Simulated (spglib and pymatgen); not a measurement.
**Cs₃Mo₂Br₉: one structure**

A powder of Cs$_{3}$Mo$_{2}$Br$_{9}$ is hexagonal.

Simulated powder pattern, Mo Kα, λ = 0.71073 Å (kinematic, ideal powder, no thermal factors, no anomalous dispersion; the 18 strongest lines at most, above 1 %, up to 2θ = 45°):

```
2θ (°)  I/Imax (%)
------  ----------
6.46            33
10.54           27
12.46           23
12.94           67
13.04           34
13.82          100
14.98           71
16.35           21
19.49           17
19.54           24
21.18           63
21.31           23
24.95           33
25.38           23
26.04           15
32.91           15
33.29           19
33.97           17
```

Q: Index the lines and give the lattice centring and cell parameters.

A: Centring P, a = b = 7.735 Å, c = 18.778 Å, α = β = 90.00°, γ = 120.00°. Lines: 6.46° (1 0 -1 1), 10.54° (1 1 -2 0), 12.46° (1 0 -1 5), 12.94° (2 0 -2 2), 13.04° (0006), 13.82° (2 0 -2 3), 14.98° (2 0 -2 4), 16.35° (2 0 -2 5), 19.49° (2 1 -3 5), 19.54° (2 0 -2 7), 21.18° (2 2 -4 0), 21.31° (2 0 -2 8), 24.95° (2 2 -4 6), 25.38° (4 0 -4 3)+(3 0 -3 8), 26.04° (4 0 -4 4), 32.91° (4 2 -6 2)+(2 1 -3 13), 33.29° (4 2 -6 3)+(4 1 -5 8), 33.97° (2 2 -4 12). The structure behind the pattern has space group P6₃/mmc (No. 194); the lines alone need not fix it.

Coordinates from mp-23015 of the Materials Project (computed, not measured). (spglib and pymatgen; tolerance 0.01 Å.)
